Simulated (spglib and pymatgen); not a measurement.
Film: Sm3AlC, Pm-3m (No. 221), a = b = c = 5.0164 Å, α = β = γ = 90.00°.

Substrate: InP, F-43m (No. 216), a = b = c = 5.9039 Å, α = β = γ = 90.00°; face (111).

Question: How well do low-index faces of Sm3AlC match InP (111)? Give a small common cell within about 3 % in length and 1 % in angle.

Answer: Several could match; the one computed here: lattice matching after Zur and McGill, cells up to 250 Å², about 3 % in length and 1 % in angle, strain as put on the film; geometry alone, chemistry at the interface ignored.

```csv
film face,film meshes,substrate meshes,area (Å²),side 1 (Å),side 2 (Å),angle (°),strain 1 (%),strain 2 (%)
(001),3,5,75.5,7.23,11.05,70.9,+1.9,-1.5
(110),5,12,181.1,12.52,15.05,73.9,+1.9,+0.0
(111),1,3,45.3,7.23,7.23,60.0,+1.9,+1.9
(211),none,–,–,–,–,–,–,–
```

InP: The structure is the DFT-relaxed one (GGA, GGA+U or r2SCAN) of Materials Project entry mp-20351.

Structure: Materials Project mp-7144, relaxed with DFT. By spglib and pymatgen, symprec 0.01 Å.
